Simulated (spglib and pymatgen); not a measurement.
Space group P6₃/mmc (No. 194); a = b = 9.9703 Å, c = 8.2043 Å, α = β = 90.00°, γ = 120.00°

```
atom  site  symmetry       x       y       z
----  ----  --------  ------  ------  ------
K       6h       mm2  0.1609  0.3218  0.2500
Cs      2d      -6m2  0.6667  0.3333  0.2500
```

In the conventional cell, repeated periodically, the K atom at (0.1609, 0.3218, 0.2500) of the first cell is replaced by Sc; no atom relaxes.

Question: Give the symmetry of the changed crystal and its independent sites.

Answer: Orthorhombic, point group mm2 (order 4, from 24), Pearson symbol oS16. (No energy is implied.) Sites in one of the equivalent settings:

Space group Amm2 (No. 38); a = 8.2043 Å, b = 9.9703 Å, c = 17.2691 Å, α = β = γ = 90.00°

| atom | site | symmetry | x | y | z |
|---|---|---|---|---|---|
| K | 4e | m.. | 0.5000 | 0.2413 | 0.0804 |
| K | 4d | m.. | 0.0000 | 0.2587 | 0.4196 |
| Sc | 2a | mm2 | 0.0000 | 0.0000 | 0.1609 |
| K | 2b | mm2 | 0.5000 | 0.5000 | 0.3391 |
| Cs | 2a | mm2 | 0.0000 | 0.0000 | 0.6667 |
| Cs | 2b | mm2 | 0.5000 | 0.5000 | 0.8333 |

Structure: Materials Project mp-1185558, relaxed with DFT. Worked out with spglib and pymatgen to 0.01 Å.
